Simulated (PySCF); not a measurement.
ReO3Cl, SMILES [Cl][Re](=[O])(=[O])=[O], multiplicity 1.

Coordinates come from a B3LYP-D3(BJ)/def2-SVP optimisation. The spin state was assumed, not searched. The isomer is the one that the SMILES or the coordinates give; other isomers of the formula were not compared. The def2 effective core potentials stand for the cores of Re; spin–orbit coupling is left out.

All values below come from PBE/def2-TZVP run with PySCF.

Symmetry labels are those of the subgroup Cs that the program uses (full group C3v).

Computed valence orbital energies around the gap with their symmetry:
| orbital | symmetry | energy (eV) |
|---|---|---|
| HOMO−7 | A" | -11.73 |
| HOMO−6 | A' | -10.84 |
| HOMO−5 | A' | -9.49 |
| HOMO−4 | A' | -9.27 |
| HOMO−3 | A" | -9.27 |
| HOMO−2 | A' | -8.72 |
| HOMO−1 | A" | -8.72 |
| HOMO | A" | -8.47 |
| LUMO | A" | -4.19 |
| LUMO+1 | A' | -4.19 |
| LUMO+2 | A' | -3.51 |
| LUMO+3 | A' | -1.67 |
